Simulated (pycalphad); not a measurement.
# Phase fractions of Al-1.73Sn-9.02Zn (at.%)

All values are pycalphad results on the COST 507 light-alloy database (1999) (1 atm), not direct measurements. The data set is of 1999 and partly superseded. Amounts are mole fractions of atoms.

```csv
T (K),LIQUID,FCC_A1,HCP_ZN,BCT_A5
900,1.000,-,-,-
860,0.360,0.640,-,-
820,0.135,0.865,-,-
780,0.071,0.929,-,-
740,0.048,0.952,-,-
700,0.037,0.963,-,-
660,0.031,0.969,-,-
620,0.027,0.973,-,-
580,0.025,0.975,-,-
540,0.023,0.977,-,-
500,0.022,0.968,0.011,-
460,-,0.940,0.042,0.017
420,-,0.922,0.060,0.017
380,-,0.911,0.072,0.017
```

FCC_A1 is fcc; HCP_ZN is hcp (Zn); BCT_A5 is bct (Sn).
